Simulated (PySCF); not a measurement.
Gas-phase reaction: AlHCl₂ + HCl → AlH₂Cl + Cl₂

Computed with PySCF (xtb for GFN2) and rigid-rotor harmonic-oscillator thermochemistry at 1 bar. † marks an energy on the PBE0/def2-TZVP geometry and frequencies; other levels use their own. CCSD(T) freezes the core. 6-31G* has spherical d functions here. All species are closed-shell singlets. B3LYP is the form with VWN-RPA correlation. AlHCl₂, AlH₂Cl: computed as isolated molecules; such fragments, hydroxides, amides, oligomers or adducts are transient or little studied in the gas. CCSD(T) isn't extrapolated to the basis-set limit; its ΔH°(298 K) is 352.2 kJ in def2-SVP and 339.1 kJ in def2-TZVPP. The harmonic model lacks anharmonicity and excited electronic states, which grow with temperature; levels with a mode under 35 cm⁻¹ are left out.

| level | ΔE electronic, kJ | ΔH°(298 K), kJ | ΔS°(298 K), J/K | ΔG°(1600 K), kJ |
|---|---|---|---|---|
| B3LYP/6-31G* | 323 | 319 | 1 | 319 |
| CCSD(T)/def2-SVP† | 356 | 352 | 1 | 353 |
| GFN2-xTB | 229 | 226 | 0 | 228 |
| HF/6-31G* | 354 | 350 | 1 | 350 |
| PBE/def2-SVP | 330 | 325 | 2 | 324 |
| PBE0/def2-SVP† | 349 | 345 | 1 | 346 |
ΔH° is lowest at GFN2-xTB and highest at CCSD(T)/def2-SVP†. No reference value is set beside these.
